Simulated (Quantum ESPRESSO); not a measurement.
**Sensitivity of a calculation on TiCu (P4/nmm, 4 atoms in the cell) to its settings**

```
CELL_PARAMETERS angstrom
      3.16077     0.00000     0.00000
      0.00000     3.16077     0.00000
      0.00000     0.00000     6.00433
ATOMIC_POSITIONS crystal
  Ti 0.00000 0.50000 0.35450
  Ti 0.50000 0.00000 0.64550
  Cu 0.00000 0.50000 0.89221
  Cu 0.50000 0.00000 0.10779
```

Base run A: LDA (PZ), GBRV 1.5 ultrasoft (LDA) pseudopotentials (Quantum ESPRESSO 7.5), self-consistent single point.

Its settings: ecutwfc = 50 Ry; ecutrho = 400 Ry; occupations = smearing; smearing = gaussian; degauss = 0.0099958 Ry; potentials = {Ti: ti_lda_v1.4.uspp.F.UPF, Cu: cu_lda_v1.2.uspp.F.UPF}; K_POINTS = automatic 7 7 4 1 1 1; conv_thr = 1e-10 Ry; mixing_beta = 0.3.

The starting cell comes from a database of computed structures (which also holds hypothetical and non-ambient phases and stackings), without a prior relaxation at this level. Its lattice was rescaled by a random factor within 2.5 % of one. Spin polarisation is off. In the base run, with a pressure of about -15 GPa the cell is away from its equilibrium volume at this level.

ΔF is the free energy per atom less that of run A. A dash stands where there is no value to compare (another energy zero or no entropy term, no result, no spin, no clean gap, or a mesh too coarse for one). Total energies depend on the potentials, the functional and any Hubbard or dispersion term, so they are compared only between runs that share all of them.

Runs:
- B: opposed starting moments (1 -1 1 -1 μB); pseudopotentials: {Ti: ti_lda_v1.4.uspp.F.UPF, Cu: cu_lda_v1.2.uspp.F.UPF} → {Ti1: ti_lda_v1.4.uspp.F.UPF, Ti2: ti_lda_v1.4.uspp.F.UPF, Cu1: cu_lda_v1.2.uspp.F.UPF, Cu2: cu_lda_v1.2.uspp.F.UPF}; nspin: default → 2
- C: lattice scaled by 0.97
- D: K_POINTS: automatic 7 7 4 1 1 1 → automatic 8 8 5 1 1 1
- E: ecutrho: 400 Ry → 300 Ry
- F: conv_thr: 1e-10 Ry → 0.00073 Ry
- G: K_POINTS: automatic 7 7 4 1 1 1 → automatic 5 5 3 0 0 0
- H: ecutwfc: 50 Ry → 75 Ry; ecutrho: 400 Ry → 600 Ry
- I: pseudopotentials: {Ti: ti_lda_v1.4.uspp.F.UPF, Cu: cu_lda_v1.2.uspp.F.UPF} → {Ti: ti_pbe_v1.4.uspp.F.UPF, Cu: Cu_pbe_v1.2.uspp.F.UPF}; input_dft: default → rpbe [RPBE]
- J: nosym: default → true; noinv: default → true
- K: pseudopotentials: {Ti: ti_lda_v1.4.uspp.F.UPF, Cu: cu_lda_v1.2.uspp.F.UPF} → {Ti: ti_pbe_v1.4.uspp.F.UPF, Cu: Cu_pbe_v1.2.uspp.F.UPF}; input_dft: default → wc [Wu-Cohen GGA]
- L: startingwfc: default → atomic
- M: mixing_ndim: default → 4

```
run  ΔF (meV/atom)  pressure (GPa)  largest force (eV/Å)  k-points
---  -------------  --------------  --------------------  --------
A             0.00          -14.98                 0.022        20
B                –          -14.99                 0.022        20
C            -77.7           -4.25                 0.043        20
D             -2.7          -14.99                 0.085        30
E             0.03          -14.97                 0.022        20
F             0.40           -7.16                 0.110        20
G             -4.0          -15.05                 0.137        12
H            -13.3          -14.82                 0.022        20
I                –           -1.42                 0.174        20
J             0.00          -14.99                 0.022       196
K                –          -10.34                 0.057        20
L             0.00          -14.98                 0.022        20
M             0.00          -14.98                 0.022        20
```

Run C against A: The free energy goes down by 77.7 meV/atom, the pressure goes from -14.98 to -4.25 GPa and the largest force goes from 0.022 to 0.043 eV/Å.

Run H against A: The free energy goes down by 13.3 meV/atom, the pressure goes from -14.98 to -14.82 GPa and the largest force stays at 0.022 eV/Å.
